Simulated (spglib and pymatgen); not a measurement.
Cu3Sn: a form to analyse

```
CELL_PARAMETERS angstrom
      4.32369     0.00000     0.00000
      0.00000     5.43252     0.00000
      0.00000     0.00000     4.76457
ATOMIC_POSITIONS crystal
  Cu 0.50000 0.00000 0.30100
  Cu 0.00000 0.50000 0.69900
  Cu 0.00000 0.75052 0.15581
  Cu 0.00000 0.24948 0.15581
  Cu 0.50000 0.74948 0.84419
  Cu 0.50000 0.25052 0.84419
  Sn 0.50000 0.50000 0.34118
  Sn 0.00000 0.00000 0.65882
```

**Question.** Write the same structure as an XYZ file.

**Answer.** 
```xyz
8
Lattice="4.3237 0.0000 0.0000 0.0000 5.4325 0.0000 0.0000 0.0000 4.7646" Properties=species:S:1:pos:R:3 pbc="T T T"
Cu     2.1618     0.0000     1.4341
Cu     0.0000     2.7163     3.3304
Cu     0.0000     4.0772     0.7424
Cu     0.0000     1.3553     0.7424
Cu     2.1618     4.0716     4.0222
Cu     2.1618     1.3610     4.0222
Sn     2.1618     2.7163     1.6256
Sn     0.0000     0.0000     3.1390
```

Structure: Materials Project mp-581786, relaxed with DFT. Worked out with spglib and pymatgen to 0.01 Å.
